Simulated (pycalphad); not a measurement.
An equivalent pycalphad script:

```python
from pycalphad import Database, equilibrium, calculate, variables as v
import numpy as np
db = Database('COST507.tdb')
comps = ['CU', 'Y', 'VA']
phases = ['BCC_A2', 'CU2Y_H', 'CU2Y_R', 'CU4Y', 'CU6Y', 'CU7Y2', 'CUY', 'FCC_A1', 'HCP_A3', 'LIQUID']
eq = equilibrium(db, comps, phases, {v.X('Y'): 0.86, v.T: np.arange(2000, 499, -50), v.P: 101325, v.N: 1}, output=['HM', 'SM'])
```

Source of the numbers: pycalphad with the COST 507 light-alloy database (1999); pressure 1 atm. The data set is of 1999 and partly superseded. Amounts are mole fractions of atoms. Diffusion is slow at the low end, where real alloys seldom reach equilibrium.

Results at three of the temperatures:

```
T = 1200.00 K, P = 101325 Pa, N = 1 mol of atoms
G = -78865 J/mol, H = 24591 J/mol, S = 86.21 J/(mol K)  (SER reference)
chemical potentials (J/mol): Cu -103122, Y -74916
phase             fraction      x(Cu)       x(Y)
HCP_A3              0.5756      8e-07     1.0000
LIQUID              0.4244     0.3299     0.6701
```

```
T = 1150.00 K, P = 101325 Pa, N = 1 mol of atoms
G = -74593 J/mol, H = 22758 J/mol, S = 84.65 J/(mol K)  (SER reference)
chemical potentials (J/mol): Cu -98422, Y -70714
phase             fraction      x(Cu)       x(Y)
HCP_A3              0.5881    7.5e-07     1.0000
LIQUID              0.4119     0.3399     0.6601
```

```
T = 850.00 K, P = 101325 Pa, N = 1 mol of atoms
G = -51412 J/mol, H = 9273 J/mol, S = 71.39 J/(mol K)  (SER reference)
chemical potentials (J/mol): Cu -77997, Y -47085
phase             fraction      x(Cu)       x(Y)
HCP_A3              0.7200   1.77e-07     1.0000
CUY                 0.2800     0.5000     0.5000
```

Changes of the phase set, refined by bisection:

```
T (K)   phases above  phases below
------  ------------  ------------
1633.3        liquid  hcp + liquid
1070.0  hcp + liquid     CUY + hcp
```

Database names, with the compositions (at.%) that they take in these runs: CUY: Cu 50 Y 50. HCP_A3 is hcp.
